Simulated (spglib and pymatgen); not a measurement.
Space group P6/mmm (No. 191); a = b = 8.9275 Å, c = 3.8366 Å, α = β = 90.00°, γ = 120.00°

| atom | site | symmetry | x | y | z |
|---|---|---|---|---|---|
| Er | 1a | 6/mmm | 0.0000 | 0.0000 | 0.0000 |
| Er | 2d | -6m2 | 0.3333 | 0.6667 | 0.5000 |
| Ga | 6k | m2m | 0.3152 | 0.3152 | 0.5000 |
| Co | 3f | mmm | 0.0000 | 0.5000 | 0.0000 |
| Co | 6l | mm2 | 0.1832 | 0.3664 | 0.0000 |

Task: Generate every atomic position in the conventional cell.

Result: 18 atoms, in fractional coordinates:

```tsv
atom	x	y	z
Er	0.0000	0.0000	0.0000
Er	0.3333	0.6667	0.5000
Er	0.6667	0.3333	0.5000
Ga	0.0000	0.3152	0.5000
Ga	0.0000	0.6848	0.5000
Ga	0.3152	0.0000	0.5000
Ga	0.3152	0.3152	0.5000
Ga	0.6848	0.0000	0.5000
Ga	0.6848	0.6848	0.5000
Co	0.0000	0.5000	0.0000
Co	0.5000	0.0000	0.0000
Co	0.5000	0.5000	0.0000
Co	0.1832	0.3664	0.0000
Co	0.1832	0.8168	0.0000
Co	0.3664	0.1832	0.0000
Co	0.6336	0.8168	0.0000
Co	0.8168	0.1832	0.0000
Co	0.8168	0.6336	0.0000
```

Coordinates from mp-1189735 of the Materials Project (computed, not measured). By spglib and pymatgen, symprec 0.01 Å.
